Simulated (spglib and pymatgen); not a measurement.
Space group Amm2 (No. 38); a = 4.0024 Å, b = 3.9827 Å, c = 21.1499 Å, α = 90.00°, β = 90.00°, γ = 90.00°

| atom | site | symmetry | x | y | z |
|---|---|---|---|---|---|
| Lu | 2b | mm2 | 0.5000 | 0.5000 | 0.2767 |
| Lu | 2b | mm2 | 0.5000 | 0.5000 | 0.6139 |
| Ni | 2a | mm2 | 0.0000 | 0.0000 | 0.5568 |
| Ge | 2b | mm2 | 0.5000 | 0.5000 | 0.9982 |
| Ge | 2b | mm2 | 0.5000 | 0.5000 | 0.8801 |
| Ge | 2a | mm2 | 0.0000 | 0.0000 | 0.9981 |
| Ge | 2a | mm2 | 0.0000 | 0.0000 | 0.8792 |
| Ge | 2a | mm2 | 0.0000 | 0.0000 | 0.6642 |
| Ge | 2a | mm2 | 0.0000 | 0.0000 | 0.2400 |

Problem. Expand the sites to the full conventional cell.

Solution. 18 atoms, in fractional coordinates:

```
atom       x       y       z
----  ------  ------  ------
Lu    0.5000  0.0000  0.7767
Lu    0.5000  0.5000  0.2767
Lu    0.5000  0.0000  0.1139
Lu    0.5000  0.5000  0.6139
Ni    0.0000  0.0000  0.5568
Ni    0.0000  0.5000  0.0568
Ge    0.5000  0.0000  0.4982
Ge    0.5000  0.5000  0.9982
Ge    0.5000  0.0000  0.3801
Ge    0.5000  0.5000  0.8801
Ge    0.0000  0.0000  0.9981
Ge    0.0000  0.5000  0.4981
Ge    0.0000  0.0000  0.8792
Ge    0.0000  0.5000  0.3792
Ge    0.0000  0.0000  0.6642
Ge    0.0000  0.5000  0.1642
Ge    0.0000  0.0000  0.2400
Ge    0.0000  0.5000  0.7400
```

Structure: Materials Project mp-1206450, relaxed with DFT. By spglib and pymatgen, symprec 0.01 Å.
